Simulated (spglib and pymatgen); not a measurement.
# TmAsSe in Pnma

Space group Pnma (No. 62); a = 17.405 Å, b = 3.873 Å, c = 3.886 Å, α = 90.00°, β = 90.00°, γ = 90.00°

```csv
atom,site,symmetry,x,y,z
Tm,4c,.m.,0.1389,0.2500,0.7591
As,4c,.m.,0.0008,0.2500,0.2743
Se,4c,.m.,0.1881,0.7500,0.2579
```

How many optical modes are there at Γ, of which symmetry, and which show in IR and Raman spectra?

Point group mmm, 12 atoms in the primitive cell, 36 modes. Γ = 6Ag + 3B1g + 6B2g + 3B3g + 3Au + 6B1u + 3B2u + 6B3u. Acoustic: B1u + B2u + B3u. IR active: 5B1u + 2B2u + 5B3u. Raman active: 6Ag + 3B1g + 6B2g + 3B3g. Silent: 3Au. (Labels as in phonopy's character tables, standard setting.)

Coordinates from mp-1103398 of the Materials Project (computed, not measured). By spglib and pymatgen, symprec 0.01 Å.
